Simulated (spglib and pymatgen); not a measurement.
**VAs: a form to analyse**

Space group Pnma (No. 62); a = 5.8433 Å, b = 3.3617 Å, c = 6.1883 Å, α = β = γ = 90.00°

```
atom  site  symmetry       x       y       z
----  ----  --------  ------  ------  ------
V       4c       .m.  0.0053  0.2500  0.8189
As      4c       .m.  0.1941  0.2500  0.4230
```

Q: Which lines does a powder of this crystal give with Cu Kα1 radiation (λ = 1.54056 Å)?

A: Simulated powder pattern, Cu Kα1, λ = 1.54056 Å (kinematic, ideal powder, no thermal factors, no anomalous dispersion; the 30 strongest lines at most, above 1 %, up to 2θ = 90°):

```tsv
2θ (°)	I/Imax (%)	hkl
32.72	51	(102)
33.90	5.1	(201)
33.98	100	(111)
40.89	21	(210)
42.52	28	(202)
42.58	47	(112)
43.53	64	(211)
46.66	13	(103)
48.99	28	(301)
50.80	5.4	(212)
51.97	29	(013)
54.40	8.1	(203)
54.55	25	(020)
56.55	7.2	(311)
61.50	9.2	(213)
62.00	9.3	(104)
63.65	3.4	(400)
65.08	14	(122)
70.19	7.2	(410)
71.52	11	(222)
74.55	5.4	(123)
76.34	14	(321)
77.59	4.9	(412)
79.01	3.4	(105)
80.50	5.5	(403)
80.67	5.1	(223)
83.09	5.4	(015)
85.04	20	(314)
85.09	5.4	(115)
87.17	7.3	(124)
```

The structure is the DFT-relaxed one (GGA, GGA+U or r2SCAN) of Materials Project entry mp-19940. (spglib and pymatgen; tolerance 0.01 Å.)
